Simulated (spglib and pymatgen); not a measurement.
Simulated powder pattern, Fe Kα, λ = 1.93735 Å (kinematic, ideal powder, no thermal factors, no anomalous dispersion; the 14 strongest lines at most, above 1 %, up to 2θ = 90°):

```tsv
2θ (°)	I/Imax (%)
18.04	60
25.24	59
36.28	73
36.56	42
41.05	34
44.94	52
51.83	100
52.45	81
52.66	70
58.69	16
61.93	22
71.68	17
77.02	38
87.58	21
```

Question: Which structure gives this pattern?
A. ErMnNi4, F-43m (No. 216), a = b = c = 6.8923 Å, α = β = γ = 90.00°
B. MnAl2O4, Fd-3m, origin choice 1 (No. 227), a = b = c = 8.1867 Å, α = β = γ = 90.00°
C. Er(MnAl2)4, I4/mmm (No. 139), a = b = 8.7360 Å, c = 5.1450 Å, α = β = γ = 90.00°
D. Er(MnGe)6, P6/mmm (No. 191), a = b = 5.1469 Å, c = 8.1559 Å, α = β = 90.00°, γ = 120.00°

Answer: C, Er(MnAl2)4, I4/mmm (No. 139), a = b = 8.7360 Å, c = 5.1450 Å, α = β = γ = 90.00°

Other candidates: ErMnNi4, DFT-relaxed, Materials Project mp-1077334; Er(MnGe)6, DFT-relaxed, Materials Project mp-3453; MnAl2O4, DFT-relaxed, Materials Project mp-755882.

Coordinates from mp-1104101 of the Materials Project (computed, not measured). Analysis: spglib and pymatgen, 0.01 Å.
